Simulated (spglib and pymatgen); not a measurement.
## NdTl(WO₄)₂ in C2/c

```cif
data_Nd4O32Tl4W8
_chemical_formula_sum 'Nd4 Tl4 W8 O32'
_space_group_name_H-M_alt 'C2/c'
_space_group_IT_number 15
_space_group_name_Hall '-C 2yc'
_cell_length_a 11.02149
_cell_length_b 10.89995
_cell_length_c 7.55316
_cell_angle_alpha 90.000
_cell_angle_beta 129.874
_cell_angle_gamma 90.000
loop_
_space_group_symop_operation_xyz
  'x, y, z'
  '-x, -y, -z'
  '-x, y, -z+1/2'
  'x, -y, z+1/2'
  'x+1/2, y+1/2, z'
  '-x+1/2, -y+1/2, -z'
  '-x+1/2, y+1/2, -z+1/2'
  'x+1/2, -y+1/2, z+1/2'
loop_
_atom_site_label
_atom_site_type_symbol
_atom_site_symmetry_multiplicity
_atom_site_Wyckoff_symbol
_atom_site_fract_x
_atom_site_fract_y
_atom_site_fract_z
_atom_site_occupancy
Nd1 Nd 4 e 0.00000 0.22454 0.25000 1
Tl1 Tl 4 e 0.00000 0.20421 0.75000 1
W1 W 8 f 0.19252 0.49502 0.22129 1
O1 O 8 f 0.31427 0.06550 0.05857 1
O2 O 8 f 0.27285 0.34391 0.36811 1
O3 O 8 f 0.02260 0.39329 0.47242 1
O4 O 8 f 0.13354 0.08046 0.18943 1
```

### Question
What layers does a cut along (100) meet, and what is the surface unit cell?

### Answer
Surface mesh 7.553 Å × 10.900 Å, angle 90.0°, area 82.33 Å². The stacking repeats (up to a lateral shift) every 4.229 Å. Layers (atoms within 0.1 Å grouped), per mesh:

```json
[
 {"layer": "1", "height (Å)": "0.00", "atoms": "O2", "formal charge": "-4", "gap to next (Å)": "0.19"},
 {"layer": "2", "height (Å)": "0.19", "atoms": "Nd2 Tl2", "formal charge": "+8", "gap to next (Å)": "0.19"},
 {"layer": "3", "height (Å)": "0.38", "atoms": "O2", "formal charge": "-4", "gap to next (Å)": "0.94"},
 {"layer": "4", "height (Å)": "1.32", "atoms": "O2", "formal charge": "-4", "gap to next (Å)": "0.47"},
 {"layer": "5", "height (Å)": "1.79", "atoms": "O2 W2", "formal charge": "+8", "gap to next (Å)": "0.32"},
 {"layer": "6", "height (Å)": "2.11", "atoms": "O2", "formal charge": "-4", "gap to next (Å)": "0.39"},
 {"layer": "7", "height (Å)": "2.50", "atoms": "O2", "formal charge": "-4", "gap to next (Å)": "0.32"},
 {"layer": "8", "height (Å)": "2.82", "atoms": "W2 O2", "formal charge": "+8", "gap to next (Å)": "0.47"},
 {"layer": "9", "height (Å)": "3.29", "atoms": "O2", "formal charge": "-4", "gap to next (Å)": "0.94"}
]
```

With formal charges Nd +3, Tl +1, W +6, O -2: the layers are charged, but a repeat unit that starts at layer 1 has no dipole, Tasker type II (non-polar for that cut).

Coordinates from mp-1209958 of the Materials Project (computed, not measured). (spglib and pymatgen; tolerance 0.01 Å.)
